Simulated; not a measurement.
**Several settings converged on LaB6 (P4mm, 7 atoms in the cell)**

```yaml
crystal:
  lattice:
    - [4.14752, 0.00000, 0.00000]
    - [0.00000, 4.14752, 0.00000]
    - [0.00000, 0.00000, 4.14752]
  atoms:
    - { symbol: La, position: [0.00000, 0.00000, 0.01205] }
    - { symbol: B, position: [0.80100, 0.50000, 0.50000] }
    - { symbol: B, position: [0.50000, 0.19900, 0.50000] }
    - { symbol: B, position: [0.50000, 0.80100, 0.50000] }
    - { symbol: B, position: [0.19900, 0.50000, 0.50000] }
    - { symbol: B, position: [0.50000, 0.50000, 0.80100] }
    - { symbol: B, position: [0.50000, 0.50000, 0.19900] }
```

Base method: PBE (plane waves, PAW).

Base settings: basis.ecutwfc = 420 eV; kpoints.mp_grid.grid = 8 8 8; hamiltonian.xc = pbe; hamiltonian.pseudopotentials = {kind: paw} (the program's default PAW files); scf.occupations.method = fermi_dirac; scf.occupations.width = 0.1 eV.

The count of work is k-points × plane waves × bands × iterations; it is no time. 

**The k-point mesh at a smearing width of 0.3 eV**

In this ladder: scf.occupations.width = 0.3 eV.

| kpoints.mp_grid.grid | free energy less the last step's (meV/atom) | pressure (GPa) | largest difference of a force vector from the last step's (eV/Å) | count of work / last |
|---|---|---|---|---|
| 3 3 3 | 3.98 | 1.78 | 0.170 | 0.011 |
| 4 4 4 | 2.66 | 1.41 | 0.009 | 0.033 |
| 5 5 5 | -0.56 | 1.32 | 0.007 | 0.033 |
| 6 6 6 | 0.13 | 1.36 | 0.002 | 0.073 |
| 7 7 7 | 0.23 | 1.37 | 0.001 | 0.073 |
| 9 9 9 | -0.02 | 1.36 | 0.000 | 0.14 |
| 11 11 11 | 0.00 | 1.36 | 0.000 | 0.23 |
| 16 16 16 | 0.00 | 1.36 | 0.000 | 0.74 |
| 19 19 19 | 0.00 | 1.36 | 0.000 | 1.0 |

Coarsest kpoints.mp_grid.grid that holds the forces within 0.005 eV/Å of the last step, with all finer ones: 6 6 6, at 0.073 of the last step's count of work; the step before is off by 0.007 eV/Å.

Coarsest kpoints.mp_grid.grid that holds the pressure within 0.1 GPa of the last step, with all finer ones: 4 4 4, at 0.033 of the last step's count of work; the step before is off by 0.43 GPa.

Coarsest kpoints.mp_grid.grid that holds the free energy within 1 meV/atom of the last step, with all finer ones: 5 5 5, at 0.033 of the last step's count of work; the step before is off by 2.7 meV/atom.

**The width of cold smearing**

In this ladder: kpoints.mp_grid.grid = 13 13 13; scf.occupations.method = cold.

Narrow widths need finer meshes than wide ones, so the last steps can hold mesh noise.

```tsv
scf.occupations.width	free energy less the last step's (meV/atom)
1 eV	-6.12
0.5 eV	-1.05
0.3 eV	-0.19
0.2 eV	-0.06
0.1 eV	-0.03
0.05 eV	0.00
```

Widest scf.occupations.width that holds the free energy within 2 meV/atom of the last step, with all finer ones: 0.5 eV; the step before is off by 6.1 meV/atom.

On the base run: the starting cell has typed, rounded lattice constants, without a prior relaxation at this level. Its lattice was rescaled by up to half a per cent. One atom was moved a little off its site on purpose. The program's pressure includes its estimate of the finite-basis (Pulay) stress.

Keys are those of the program.
